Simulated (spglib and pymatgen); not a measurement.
A powder of CsLiZnS$_{2}$ is tetragonal.

Simulated powder pattern, Cu Kα, λ = 1.54184 Å (kinematic, ideal powder, no thermal factors, no anomalous dispersion; the 18 strongest lines at most, above 1 %, up to 2θ = 90°):

```tsv
2θ (°)	I/Imax (%)
22.64	54
24.93	21
28.79	100
30.96	14
33.46	50
38.45	18
44.35	25
49.62	35
50.35	13
51.54	12
53.74	32
60.11	9.6
62.81	9.3
64.52	8.0
74.66	9.4
80.09	9.4
85.52	14
88.75	8.0
```

What lattice and cell parameters give these lines?

Centring I, a = b = 4.085 Å, c = 14.285 Å, α = β = γ = 90.00°. Lines: 22.64° (101), 24.93° (004), 28.79° (103), 30.96° (110), 33.46° (112), 38.45° (105), 44.35° (200), 49.62° (116), 50.35° (211), 51.54° (204), 53.74° (213), 60.11° (215), 62.81° (109), 64.52° (220), 74.66° (312), 80.09° (219), 85.52° (316), 88.75° (323). The structure behind the pattern has space group I-4m2 (No. 119); the lines alone need not fix it.

Structure: Materials Project mp-1225887, relaxed with DFT. By spglib and pymatgen, symprec 0.01 Å.
